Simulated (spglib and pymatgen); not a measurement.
Space group P6₃/mmc (No. 194); a = 2.8615 Å, b = 2.8615 Å, c = 12.2857 Å, α = 90.00°, β = 90.00°, γ = 120.00°

| atom | site | symmetry | x | y | z |
|---|---|---|---|---|---|
| Co | 2a | -3m. | 0.0000 | 0.0000 | 0.0000 |
| Ag | 2c | -6m2 | 0.3333 | 0.6667 | 0.2500 |
| O | 4f | 3m. | 0.3333 | 0.6667 | 0.0781 |

### Question
How many optical modes are there at Γ, of which symmetry, and which show in IR and Raman spectra?

### Answer
Point group 6/mmm, 8 atoms in the primitive cell, 24 modes. Γ = A1g + 2B1g + E1g + 2E2g + 3A2u + 2B2u + 3E1u + 2E2u. Acoustic: A2u + E1u. IR active: 2A2u + 2E1u. Raman active: A1g + E1g + 2E2g. Silent: 2B1g + 2B2u + 2E2u. (Labels as in phonopy's character tables, standard setting.)

Structure: Materials Project mp-19178, relaxed with DFT. By spglib and pymatgen, symprec 0.01 Å.
